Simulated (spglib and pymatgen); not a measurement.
Simulated powder pattern, Fe Kα, λ = 1.93735 Å (kinematic, ideal powder, no thermal factors, no anomalous dispersion; the 14 strongest lines at most, above 1 %, up to 2θ = 90°):

```json
[
 {"2θ (°)": "12.28", "I/Imax (%)": "3.2"},
 {"2θ (°)": "21.35", "I/Imax (%)": "1.0"},
 {"2θ (°)": "30.37", "I/Imax (%)": "68"},
 {"2θ (°)": "32.87", "I/Imax (%)": "2.3"},
 {"2θ (°)": "35.21", "I/Imax (%)": "100"},
 {"2θ (°)": "41.55", "I/Imax (%)": "1.2"},
 {"2θ (°)": "50.65", "I/Imax (%)": "72"},
 {"2θ (°)": "60.21", "I/Imax (%)": "32"},
 {"2θ (°)": "63.19", "I/Imax (%)": "25"},
 {"2θ (°)": "74.45", "I/Imax (%)": "12"},
 {"2θ (°)": "82.48", "I/Imax (%)": "15"},
 {"2θ (°)": "85.12", "I/Imax (%)": "34"}
]
```

Q: Pick the candidate that matches the pattern.
(A) La3SbI3, I4₁32 (No. 214), a = b = c = 12.9500 Å, α = β = γ = 90.00°
(B) Ca3SbI3, I4₁32 (No. 214), a = b = c = 12.8097 Å, α = β = γ = 90.00°
(C) Ca5(InSb3)2, Pbam (No. 55), a = 12.1840 Å, b = 14.3310 Å, c = 4.5941 Å, α = β = γ = 90.00°
(D) Ca5(GaSb3)2, Pbam (No. 55), a = 12.1541 Å, b = 14.0510 Å, c = 4.4687 Å, α = β = γ = 90.00°

A: B, Ca3SbI3, I4₁32 (No. 214), a = b = c = 12.8097 Å, α = β = γ = 90.00°

Other candidates: La3SbI3, DFT-relaxed, Materials Project mp-29998; Ca5(InSb3)2, DFT-relaxed, Materials Project mp-649479; Ca5(GaSb3)2, DFT-relaxed, Materials Project mp-17985.

Structure: Materials Project mp-1214080, relaxed with DFT. (spglib and pymatgen; tolerance 0.01 Å.)
